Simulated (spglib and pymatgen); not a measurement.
Space group Cmcm (No. 63); a = 6.1311 Å, b = 9.1585 Å, c = 11.3392 Å, α = β = γ = 90.00°

```json
[
 {"atom": "K", "site": "8f", "symmetry": "m..", "x": "0.0000", "y": "0.6477", "z": "0.0667"},
 {"atom": "K", "site": "4c", "symmetry": "m2m", "x": "0.0000", "y": "0.2865", "z": "0.2500"},
 {"atom": "Pd", "site": "4c", "symmetry": "m2m", "x": "0.0000", "y": "0.0779", "z": "0.7500"},
 {"atom": "Pd", "site": "4a", "symmetry": "2/m..", "x": "0.0000", "y": "0.0000", "z": "0.0000"},
 {"atom": "O", "site": "16h", "symmetry": "1", "x": "0.2878", "y": "0.4172", "z": "0.1151"}
]
```

**Question.** Decompose the zone-centre vibrations into irreducible representations and say which are IR or Raman active.

**Answer.** Point group mmm, 18 atoms in the primitive cell, 54 modes. Γ = 7Ag + 6B1g + 4B2g + 7B3g + 5Au + 9B1u + 9B2u + 7B3u. Acoustic: B1u + B2u + B3u. IR active: 8B1u + 8B2u + 6B3u. Raman active: 7Ag + 6B1g + 4B2g + 7B3g. Silent: 5Au. (Labels as in phonopy's character tables, standard setting.)

The structure is the DFT-relaxed one (GGA, GGA+U or r2SCAN) of Materials Project entry mp-560563. By spglib and pymatgen, symprec 0.01 Å.
